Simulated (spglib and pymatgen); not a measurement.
**Dy3Si2Ni in Pnma**

Space group Pnma (No. 62); a = 11.2573 Å, b = 4.1010 Å, c = 11.2443 Å, α = β = γ = 90.00°

| atom | site | symmetry | x | y | z |
|---|---|---|---|---|---|
| Dy | 4c | .m. | 0.3823 | 0.2500 | 0.4425 |
| Dy | 4c | .m. | 0.0597 | 0.2500 | 0.3748 |
| Dy | 4c | .m. | 0.2154 | 0.2500 | 0.6968 |
| Si | 4c | .m. | 0.0251 | 0.7500 | 0.1864 |
| Si | 4c | .m. | 0.3025 | 0.2500 | 0.0066 |
| Ni | 4c | .m. | 0.1290 | 0.2500 | 0.1351 |

Q: What layers does a cut along (011) meet, and what is the surface unit cell?

A: Surface mesh 11.257 Å × 11.969 Å, angle 90.0°, area 134.74 Å². The stacking repeats (up to a lateral shift) every 3.853 Å. Layers (atoms within 0.1 Å grouped), per mesh:

| layer | height (Å) | atoms | gap to next (Å) |
|---|---|---|---|
| 1 | 0.02 | Ni2 Dy2 | 0.28 |
| 2 | 0.30 | Dy2 | 0.20 |
| 3 | 0.50 | Si2 | 0.76 |
| 4 | 1.26 | Si2 Dy2 | 0.45 |
| 5 | 1.71 | Dy2 Si2 | 0.76 |
| 6 | 2.47 | Si2 | 0.20 |
| 7 | 2.67 | Dy2 | 0.28 |
| 8 | 2.95 | Dy2 Ni2 | 0.92 |

Coordinates from mp-1192305 of the Materials Project (computed, not measured). Analysis: spglib and pymatgen, 0.01 Å.
